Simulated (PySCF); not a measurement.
Gas-phase reaction: InH3 + 2 InI3 = 3 InI + 3 HI

Computed with PySCF (xtb for GFN2) and rigid-rotor harmonic-oscillator thermochemistry at 1 bar. † marks an energy on the PBE0/def2-TZVP geometry and frequencies; other levels use their own. CCSD(T) freezes the core. All species are closed-shell singlets. I, In: scalar-relativistic def2 core potential, no spin-orbit coupling. InH3: computed as isolated molecules; such fragments, hydroxides, amides, oligomers or adducts are transient or little studied in the gas. CCSD(T) isn't extrapolated to the basis-set limit.

LDA/def2-TZVP† gives ΔH°(298 K) = 201 kJ.

Problem. What do CCSD(T)/def2-TZVPP†, GFN2-xTB, HF/def2-TZVP† give?

Solution. CCSD(T)/def2-TZVPP†: 157 kJ; GFN2-xTB: -32 kJ; HF/def2-TZVP†: 156 kJ. For scale, ΔH°(298 K) is 201 kJ at this level, 182 kJ at ωB97M-V/def2-TZVP†, and runs from -32 to 220 kJ over the 18 levels computed.
